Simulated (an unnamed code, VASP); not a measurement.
# Ti2W2SN2O3 (Ti2NOS MXene under W2NO2 MXene, AB): VASP beside the unnamed code, part 2 of 2

One calculation is typed for both programs; each brings its own data sets. How far apart do they land? Of the first pair: The structure shown is the start of the unnamed-code relaxation below; VASP solves that cell, so the two are compared at the walk's first step.

VASP 6.6.1 and the unnamed code.

So far: Starting point; the unnamed code: relaxation, PBE with D3(BJ).

## 3. VASP: single point, PBE with D3(BJ), start cell, pair 1

Level of this step: PBE with D3(BJ), no spin polarisation; plane waves and PAW (S, Ti_sv, N, O, W) (VASP).

The same cell, functional, mesh and smearing now go to VASP, with its own data sets.

Lines of VASP's logs that name or quote its potential files are left out.

File INCAR:

```
SYSTEM = Ti2W2SN2O3
PREC = Accurate
ENCUT = 520
EDIFF = 1E-06
NELM = 120
ISMEAR = -1
SIGMA = 0.05
LREAL = .FALSE.
ALGO = Normal
GGA = PE
IVDW = 12
NBANDS = 45
LASPH = .TRUE.
LORBIT = 11
LWAVE = .FALSE.
LCHARG = .FALSE.
ISIF = 2
LDIPOL = .TRUE.
IDIPOL = 3
DIPOL = 0.5 0.5 0.316
LVHAR = .TRUE.
GGA_COMPAT = .FALSE.
NELMDL = -8
KPAR = 2
```

File POSCAR:

```
Ti2W2SN2O3
1.0
    3.0413240000      0.0000000000      0.0000000000
   -1.5206620000      2.6338640000      0.0000000000
    0.0000000000      0.0000000000     49.7653200000
S Ti N O W
1 2 2 3 2
Direct
    0.3333332701      0.6666665401      0.1808488321
    0.6666667299      0.3333334599      0.2164693405
    0.3333332701      0.6666665401      0.2644971639
    0.0000000000      0.0000000000      0.2404832522
    0.3333332701      0.6666665401      0.3939320193
    0.6666667299      0.3333334599      0.2878640587
    0.6666667299      0.3333334599      0.3461375713
    0.0000000000      0.0000000000      0.4417264874
    0.0000000000      0.0000000000      0.3697185711
    0.6666667299      0.3333334599      0.4181454877
```

File KPOINTS:

```
Automatic mesh
0
Gamma
12 12 1
0 0 0
```

The projector-augmented-wave data sets are S, Ti_sv, N, O and W (PBE family, release 64).

Run with:

```sh
$ mpirun -np 2 vasp_std
```

Numbers of over 12 decimals in the logs are rounded to 6 here.

What it wrote:

```text
[banner, memory and clock lines left out]
running    2 mpi-ranks, on    1 nodes
 distrk:  each k-point on    1 cores,    2 groups
 distr:  one band on    1 cores,    1 groups

 POSCAR found type information on POSCAR S TiN O W
 POSCAR found :  5 types and      10 ions
 LDA part: xc-table for (Slater+PW92), standard interpolation
 POSCAR, INCAR and KPOINTS ok, starting setup
 FFT: planning ... GRIDC
 FFT: planning ... GRID_SOFT
 FFT: planning ... GRID
 WAVECAR not read
 entering main loop
       N       E                     dE             d eps       ncg     rms          rms(c)
DAV:   1     0.737995972221E+03    0.73800E+03   -0.32626E+04  1958   0.134E+03
DAV:   2     0.101112002590E+02   -0.72788E+03   -0.70960E+03  2202   0.375E+02
DAV:   3    -0.101131389830E+03   -0.11124E+03   -0.10977E+03  2448   0.149E+02
DAV:   4    -0.109613551925E+03   -0.84822E+01   -0.84289E+01  2837   0.380E+01
DAV:   5    -0.110249245374E+03   -0.63569E+00   -0.63503E+00  2511   0.721E+00
DAV:   6    -0.110269781337E+03   -0.20536E-01   -0.20528E-01  2676   0.165E+00
DAV:   7    -0.110270911257E+03   -0.11299E-02   -0.11297E-02  2551   0.282E-01
DAV:   8    -0.110270928226E+03   -0.16969E-04   -0.16958E-04  2700   0.458E-02    0.524E+01
DAV:   9    -0.273899354715E+03   -0.16363E+03   -0.16449E+03  3166   0.103E+02    0.865E+01
DAV:  10    -0.100597070341E+03    0.17330E+03   -0.22595E+03  3020   0.786E+01    0.739E+01
DAV:  11    -0.104294353333E+03   -0.36973E+01   -0.12660E+03  2850   0.118E+02    0.284E+01
DAV:  12    -0.120057586369E+03   -0.15763E+02   -0.67991E+02  2719   0.949E+01    0.254E+01
DAV:  13    -0.105756976792E+03    0.14301E+02   -0.45220E+02  2582   0.680E+01    0.226E+01
DAV:  14    -0.985451939711E+02    0.72118E+01   -0.10194E+02  2464   0.348E+01    0.185E+01
[...]
DAV:  37    -0.900477017703E+02   -0.25305E-04   -0.89930E-06  1980   0.120E-02    0.697E-03
DAV:  38    -0.900477079173E+02   -0.61470E-05   -0.88773E-07  1077   0.554E-03    0.580E-03
DAV:  39    -0.900477126738E+02   -0.47564E-05   -0.35758E-07  1028   0.286E-03    0.359E-03
DAV:  40    -0.900477190018E+02   -0.63281E-05   -0.46346E-07  1048   0.329E-03    0.199E-03
DAV:  41    -0.900477238130E+02   -0.48111E-05   -0.47790E-07  1054   0.292E-03    0.124E-03
DAV:  42    -0.900477252836E+02   -0.14707E-05   -0.13602E-07   965   0.184E-03    0.133E-03
DAV:  43    -0.900477265882E+02   -0.13046E-05   -0.78935E-08   960   0.121E-03    0.124E-03
DAV:  44    -0.900477273404E+02   -0.75224E-06   -0.43762E-08   930   0.116E-03
   1 F= -.92924382E+02 E0= -.92898568E+02  d E =-.516270E-01
```

OUTCAR, selected parts (step 3):

```text
ion  position               nearest neighbor table
   1  0.333  0.667  0.181-   2 2.50   2 2.50   2 2.50
   2  0.667  0.333  0.216-   4 2.12   4 2.12   4 2.12   1 2.50   1 2.50   1 2.50
   3  0.333  0.667  0.264-   6 2.11   6 2.11   6 2.11   4 2.12   4 2.12   4 2.12
   4  0.000  0.000  0.240-   3 2.12   2 2.12   2 2.12   3 2.12   2 2.12   3 2.12
   5  0.333  0.667  0.394-   9 2.13   9 2.13   9 2.13  10 2.13  10 2.13  10 2.13
   6  0.667  0.333  0.288-   3 2.11   3 2.11   3 2.11
   7  0.667  0.333  0.346-   9 2.11   9 2.11   9 2.11
   8  0.000  0.000  0.442-  10 2.11  10 2.11  10 2.11
   9  0.000  0.000  0.370-   7 2.11   7 2.11   7 2.11   5 2.13   5 2.13   5 2.13  10 2.98  10 2.98
                            10 2.98
  10  0.667  0.333  0.418-   8 2.11   8 2.11   8 2.11   5 2.13   5 2.13   5 2.13   9 2.98   9 2.98
                             9 2.98

  LATTYP: Found a hexagonal cell.
 ALAT       =     3.0413240000
 C/A-ratio  =    16.3630445161

 Subroutine GETGRP returns: Found  6 space group operations
 (whereof  6 operations were pure point group operations)

The static configuration has the point symmetry C_3v.

 Found     19 irreducible k-points:

   k-points           NKPTS =     19   k-points in BZ     NKDIM =     19   number of bands    NBANDS=     45

   dimension x,y,z NGX =    24 NGY =   24 NGZ =  378
   dimension x,y,z NGXF=    48 NGYF=   48 NGZF=  756

   ENCUT  =  520.0 eV  38.22 Ry    6.18 a.u.   5.65  5.65 92.53*2*pi/ulx,y,z

   NELECT =      70.0000    total number of electrons

 k-points in reciprocal lattice and weights: Automatic mesh
   0.00000000  0.00000000  0.00000000       0.007
   0.08333333  0.00000000  0.00000000       0.042
   0.16666667  0.00000000  0.00000000       0.042
   0.25000000  0.00000000  0.00000000       0.042
   0.33333333  0.00000000  0.00000000       0.042
   0.41666667  0.00000000  0.00000000       0.042
   0.50000000  0.00000000  0.00000000       0.021
   0.08333333  0.08333333  0.00000000       0.042
   0.16666667  0.08333333  0.00000000       0.083
[...]
0.33333333  0.25000000  0.00000000       0.083
   0.33333333  0.33333333  0.00000000       0.014

 dipolmoment           0.000000      0.000000      0.004184 electrons x Angstroem

 average (electrostatic) potential at core
       1 -93.1257       2 -83.1070       3 -83.8388       4 -71.3374       5 -73.2232
       6 -76.9286       7 -78.6833       8 -78.7347       9 -49.5623      10 -49.5483

 E-fermi :  -1.8620

 k-point     1 :       0.0000    0.0000    0.0000
  band No.  band energies     occupation
    ...
     31      -4.1803      2.00000
     32      -4.1751      2.00000
     33      -3.2976      2.00000
     34      -1.9553      1.73165
     35      -1.9553      1.73165
     36      -1.6411      0.02380
     37      -1.6411      0.02380
     38      -1.4435      0.00046
     39      -1.2773      0.00002
     40      -1.2773      0.00002
    ...

 k-point     2 :       0.0833    0.0000    0.0000
  band No.  band energies     occupation
    ...
     33      -3.1890      2.00000
     34      -2.1950      1.99744
     35      -1.8642      1.02150
     36      -1.8551      0.93070
     37      -1.8485      0.86587
     38      -1.5730      0.00615
     39      -1.1111      0.00000
     40      -1.0519      0.00000
     41      -0.9856      0.00000
     42      -0.3461      0.00000
    ...

 k-point     3 :       0.1667    0.0000    0.0000
  band No.  band energies     occupation
    ...
     32      -3.2328      2.00000
     33      -3.0809      2.00000
     34      -2.7459      2.00000
     35      -2.0592      1.96195
     36      -1.9629      1.76502
     37      -1.7234      0.11772
     38      -1.4834      0.00103
     39      -0.9063      0.00000
     40      -0.8646      0.00000
     41      -0.7572      0.00000
    ...

 Edisp (eV)   -2.87665

  Total      -4.49410    -4.49410   -10.64238     0.00000     0.00000     0.00000
  in kB     -18.06218   -18.06219   -42.77268     0.00000     0.00000     0.00000
  external pressure =      -26.30 kB  Pullay stress =        0.00 kB

  energy-cutoff  :      520.00
  volume of cell :      398.64
      direct lattice vectors                 reciprocal lattice vectors
     3.041324000  0.000000000  0.000000000     0.328804166  0.189835162  0.000000000
    -1.520662000  2.633864000  0.000000000     0.000000000  0.379670325  0.000000000
     0.000000000  0.000000000 49.765320000     0.000000000  0.000000000  0.020094315

 POSITION                                       TOTAL-FORCE (eV/Angst)
 -----------------------------------------------------------------------------------
      0.00000      1.75591      9.00000         0.000000     -0.000000      1.926716
      1.52066      0.87796     10.77267        -0.000000      0.000000     -1.607726
      0.00000      1.75591     13.16279         0.000000     -0.000000      3.051169
      0.00000      0.00000     11.96773        -0.000000     -0.000000     -0.412442
      0.00000      1.75591     19.60415        -0.000000     -0.000000      0.013219
      1.52066      0.87796     14.32565         0.000000      0.000000     -2.908845
      1.52066      0.87796     17.22565        -0.000000      0.000000      1.140498
      0.00000      0.00000     21.98266        -0.000000     -0.000000     -0.883669
      0.00000      0.00000     18.39916        -0.000000     -0.000000     -0.856492
      1.52066      0.87796     20.80914        -0.000000     -0.000000      0.537572
 -----------------------------------------------------------------------------------
    total drift:                                0.000000     -0.000407     -0.001493

  FREE ENERGIE OF THE ION-ELECTRON SYSTEM (eV)
  ---------------------------------------------------
  free  energy   TOTEN  =       -92.9243815461 eV

  energy  without entropy=      -92.8727545763  energy(sigma->0) =      -92.89856806

 vacuum level on the upper side and lower side of the slab         3.888         3.793

 total charge
# of ion       s       p       d       tot
------------------------------------------
    1        1.377   2.284   0.000   3.661
    2        2.180   6.200   1.944  10.324
    3        2.182   6.213   1.803  10.198
    4        1.251   2.493   0.000   3.744
    5        1.231   2.570   0.000   3.801
    6        1.579   3.343   0.000   4.922
    7        1.579   3.372   0.000   4.952
    8        1.576   3.385   0.000   4.960
    9        0.535   0.713   4.193   5.441
   10        0.535   0.712   4.201   5.448
--------------------------------------------------
tot         14.024  31.284  12.141  57.449

[... 3 further parts left out ...]
```

This run has no spin polarisation, so a moment on Ti and W, if there is one, isn't seen. The data set W keeps the semicore shell frozen, which is cheaper and a little less accurate.

## 4. Side by side

Known differences besides the potentials themselves: the unnamed code cuts the interaction across the vacuum, VASP repeats the sheet with a dipole correction (LDIPOL); the data sets hold 86 valence electrons in the unnamed code (on its default PAW (the set named soft_2) files) and 70 in VASP; the unnamed code takes its cutoff from its data sets, VASP runs at 520 eV. Total energies have different zeros and are not compared.

Forces (eV/Å; atoms numbered as in POSCAR):

```csv
atom,"unnamed code x, y, z","VASP x, y, z"
S1,"0.000, 0.000, 1.922","0.000, 0.000, 1.927"
Ti2,"0.000, 0.000, -1.572","0.000, 0.000, -1.608"
Ti3,"0.000, 0.000, 3.045","0.000, 0.000, 3.051"
N4,"0.000, 0.000, -0.402","0.000, 0.000, -0.412"
N5,"0.000, 0.000, 0.014","0.000, 0.000, 0.013"
O6,"0.000, 0.000, -2.944","0.000, 0.000, -2.909"
O7,"0.000, 0.000, 1.176","0.000, 0.000, 1.140"
O8,"0.000, 0.000, -0.905","0.000, 0.000, -0.884"
W9,"0.000, 0.000, -0.875","0.000, 0.000, -0.856"
W10,"0.000, 0.000, 0.541","0.000, 0.000, 0.538"
```

The forces differ by 13 meV/Å r.m.s., which is 1.3 % of the r.m.s. force of 0.955 eV/Å (both taken over all components). Where the cell holds vacuum, a pressure given here is an average over it and none of the material.

## 5. The unnamed code: relaxation, PBE with D3(BJ)

This run makes the geometry at which the two programs are then compared.

The structure compared here is the end of the unnamed-code relaxation.

This is the run of step 2 again, met here at its other cell.

## 6. VASP: single point, PBE with D3(BJ), relaxed cell, pair 2

The same cell, functional, mesh and smearing now go to VASP, with its own data sets.

INCAR is that of step 3.

File POSCAR:

```
Ti2W2SN2O3
1.0
    3.1212794959      0.0000000000      0.0000000000
   -1.5606397480      2.7031073358      0.0000000000
    0.0000000000      0.0000000000     49.7653196101
S Ti N O W
1 2 2 3 2
Direct
    0.3333333333      0.6666666667      0.1903291720
    0.6666666667      0.3333333333      0.2214400603
    0.3333333333      0.6666666667      0.2700607877
    0.0000000000      0.0000000000      0.2452995625
    0.3333333333      0.6666666667      0.3889995450
    0.6666666667      0.3333333333      0.2876740200
    0.6666666667      0.3333333333      0.3465207225
    0.0000000000      0.0000000000      0.4315559973
    0.0000000000      0.0000000000      0.3679103415
    0.6666666667      0.3333333333      0.4100325887
```

KPOINTS is that of step 3.

Run with:

```sh
$ mpirun -np 2 vasp_std
```

What it wrote:

```text
[... set-up lines as in an earlier step ...]
 entering main loop
       N       E                     dE             d eps       ncg     rms          rms(c)
DAV:   1     0.747664727329E+03    0.74766E+03   -0.32448E+04  1982   0.133E+03
DAV:   2     0.152527165089E+02   -0.73241E+03   -0.71055E+03  2160   0.372E+02
DAV:   3    -0.100484249948E+03   -0.11574E+03   -0.11407E+03  2360   0.151E+02
DAV:   4    -0.110089116658E+03   -0.96049E+01   -0.95229E+01  2852   0.412E+01
[...]
DAV:  53    -0.911693204335E+02   -0.16536E-05   -0.26872E-07   990   0.234E-03    0.201E-03
DAV:  54    -0.911693225206E+02   -0.20871E-05   -0.11645E-06  1416   0.391E-03    0.210E-03
DAV:  55    -0.911693222352E+02    0.28536E-06   -0.15829E-07   985   0.232E-03
   1 F= -.94034556E+02 E0= -.94012952E+02  d E =-.432081E-01
```

OUTCAR, selected parts (step 6):

```text
 Edisp (eV)   -2.86523

  Total       0.41221     0.41221     0.00769    -0.00000     0.00000     0.00000
  in kB       1.57291     1.57291     0.02933    -0.00000     0.00000     0.00000
  external pressure =        1.06 kB  Pullay stress =        0.00 kB

 POSITION                                       TOTAL-FORCE (eV/Angst)
 -----------------------------------------------------------------------------------
     -0.00000      1.80207      9.47179        -0.000000     -0.000000     -0.001876
      1.56064      0.90104     11.02004         0.000000     -0.000000     -0.018745
     -0.00000      1.80207     13.43966         0.000000     -0.000000      0.002250
      0.00000      0.00000     12.20741        -0.000000     -0.000000     -0.009353
     -0.00000      1.80207     19.35869        -0.000000     -0.000000     -0.003208
      1.56064      0.90104     14.31619         0.000000      0.000000      0.028454
      1.56064      0.90104     17.24471         0.000000     -0.000000     -0.053886
      0.00000      0.00000     21.47652        -0.000000     -0.000000      0.037465
      0.00000      0.00000     18.30918        -0.000000     -0.000000      0.074356
      1.56064      0.90104     20.40540        -0.000000     -0.000000     -0.055458
 -----------------------------------------------------------------------------------
    total drift:                                0.000000      0.000001      0.001289

  FREE ENERGIE OF THE ION-ELECTRON SYSTEM (eV)
  ---------------------------------------------------
  free  energy   TOTEN  =       -94.0345562652 eV

  energy  without entropy=      -93.9913481737  energy(sigma->0) =      -94.01295222

[... 1 part as in an earlier step ...]

[... 2 further parts left out ...]
[key lines of the parts left out:]
E-fermi :  -1.9479
```

## 7. Differences

What differs besides the data sets and the points named for the pairs above, as far as they apply: the data sets hold 86 valence electrons in the unnamed code (on its default PAW (the set named soft_2) files) and 70 in VASP. Total energies have different zeros and are not compared.

Forces (eV/Å; atoms numbered as in POSCAR):

```csv
atom,"unnamed code x, y, z","VASP x, y, z"
S1,"0.000, 0.000, 0.000","0.000, 0.000, -0.002"
Ti2,"0.000, 0.000, 0.000","0.000, 0.000, -0.019"
Ti3,"0.000, 0.000, 0.000","0.000, 0.000, 0.002"
N4,"0.000, 0.000, 0.000","0.000, 0.000, -0.009"
N5,"0.000, 0.000, 0.000","0.000, 0.000, -0.003"
O6,"0.000, 0.000, 0.000","0.000, 0.000, 0.028"
O7,"0.000, 0.000, 0.000","0.000, 0.000, -0.054"
O8,"0.000, 0.000, 0.000","0.000, 0.000, 0.037"
W9,"0.000, 0.000, 0.000","0.000, 0.000, 0.074"
W10,"0.000, 0.000, 0.000","0.000, 0.000, -0.055"
```

The forces differ by 22 meV/Å r.m.s., where the r.m.s. force is 0.000 eV/Å in the unnamed code and 0.022 eV/Å in VASP: the atoms lie near their places of rest in the unnamed code, so a percentage would say little (all taken over all components). Where the cell holds vacuum, a pressure given here is an average over it and none of the material.

## 8. What came out

| Quantity | Value |
| --- | --- |
| r.m.s. force difference (single point, PBE with D3(BJ), start cell, pair 1) | 1.3 % of the r.m.s. force |
| r.m.s. force difference (single point, PBE with D3(BJ), relaxed cell, pair 2) | 22 meV/Å |

The r.m.s. force difference is 22 meV/Å (single point, PBE with D3(BJ), relaxed cell, pair 2), beyond the 12 meV/Å picked in this series as the mark of a large difference. The data sets hold unlike numbers of valence electrons (86 in the unnamed code and 70 in VASP), so part of the differences may come from the potentials. What causes the difference of the single point, PBE with D3(BJ), relaxed cell, pair 2 pair stays open here. How closely two codes agree says nothing of how well the functional describes the real material.

[Lines on the potential files, build, host, timing and source positions are cut from VASP's logs without a mark.]

[Logs are printed without paths, hosts, clocks, repeated set-up lines and the standing remarks that a program may print on its own settings, such as how far it seeks lower states.]

[Hosts, paths, dates, database ids (printed as entryN), source tags and the programs' standing remarks are cut or masked in the printed files.]

[VASP runs that did not converge can be left out without a line of their own.]
